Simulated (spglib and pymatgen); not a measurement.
**EuSn3Sb4 in Pnma**

Space group Pnma (No. 62); a = 10.058 Å, b = 4.464 Å, c = 22.944 Å, α = 90.00°, β = 90.00°, γ = 90.00°

| atom | site | symmetry | x | y | z |
|---|---|---|---|---|---|
| Eu | 4c | .m. | 0.0608 | 0.2500 | 0.1291 |
| Sn | 4c | .m. | 0.2789 | 0.2500 | 0.2498 |
| Sn | 4c | .m. | 0.3511 | 0.2500 | 0.0117 |
| Sn | 4c | .m. | 0.0458 | 0.7500 | 0.3504 |
| Sb | 4c | .m. | 0.0306 | 0.2500 | 0.7701 |
| Sb | 4c | .m. | 0.2079 | 0.2500 | 0.5939 |
| Sb | 4c | .m. | 0.2159 | 0.2500 | 0.3772 |
| Sb | 4c | .m. | 0.0696 | 0.2500 | 0.9701 |

Generate every atomic position in the conventional cell.

32 atoms, in fractional coordinates:

```csv
atom,x,y,z
Eu,0.0608,0.2500,0.1291
Eu,0.4392,0.7500,0.6291
Eu,0.5608,0.2500,0.3709
Eu,0.9392,0.7500,0.8709
Sn,0.2211,0.7500,0.7498
Sn,0.2789,0.2500,0.2498
Sn,0.7211,0.7500,0.7502
Sn,0.7789,0.2500,0.2502
Sn,0.1489,0.7500,0.5117
Sn,0.3511,0.2500,0.0117
Sn,0.6489,0.7500,0.9883
Sn,0.8511,0.2500,0.4883
Sn,0.0458,0.7500,0.3504
Sn,0.4542,0.2500,0.8504
Sn,0.5458,0.7500,0.1496
Sn,0.9542,0.2500,0.6496
Sb,0.0306,0.2500,0.7701
Sb,0.4694,0.7500,0.2701
Sb,0.5306,0.2500,0.7299
Sb,0.9694,0.7500,0.2299
Sb,0.2079,0.2500,0.5939
Sb,0.2921,0.7500,0.0939
Sb,0.7079,0.2500,0.9061
Sb,0.7921,0.7500,0.4061
Sb,0.2159,0.2500,0.3772
Sb,0.2841,0.7500,0.8772
Sb,0.7159,0.2500,0.1228
Sb,0.7841,0.7500,0.6228
Sb,0.0696,0.2500,0.9701
Sb,0.4304,0.7500,0.4701
Sb,0.5696,0.2500,0.5299
Sb,0.9304,0.7500,0.0299
```

Coordinates from mp-1195875 of the Materials Project (computed, not measured). Worked out with spglib and pymatgen to 0.01 Å.
